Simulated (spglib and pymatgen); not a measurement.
```cif
data_La2Os2Si6
_chemical_formula_sum 'La2 Si6 Os2'
_space_group_name_H-M_alt 'I4mm'
_space_group_IT_number 107
_space_group_name_Hall 'I 4 -2'
_cell_length_a 4.28587
_cell_length_b 4.28587
_cell_length_c 9.97989
_cell_angle_alpha 90.000
_cell_angle_beta 90.000
_cell_angle_gamma 90.000
loop_
_atom_site_label
_atom_site_type_symbol
_atom_site_symmetry_multiplicity
_atom_site_Wyckoff_symbol
_atom_site_fract_x
_atom_site_fract_y
_atom_site_fract_z
_atom_site_occupancy
La1 La 2 a 0.00000 0.00000 0.99856 1
Si1 Si 2 a 0.00000 0.00000 0.41925 1
Si2 Si 4 b 0.00000 0.50000 0.26042 1
Os1 Os 2 a 0.00000 0.00000 0.65535 1
```

Question: How many optical modes are there at Γ, of which symmetry, and which show in IR and Raman spectra?

Answer: Point group 4mm, 5 atoms in the primitive cell, 15 modes. Γ = 4A1 + B1 + 5E. Acoustic: A1 + E. IR active: 3A1 + 4E. Raman active: 3A1 + B1 + 4E. Silent: none. (Labels as in phonopy's character tables, standard setting.)

Coordinates from mp-1069882 of the Materials Project (computed, not measured). Analysis: spglib and pymatgen, 0.01 Å.
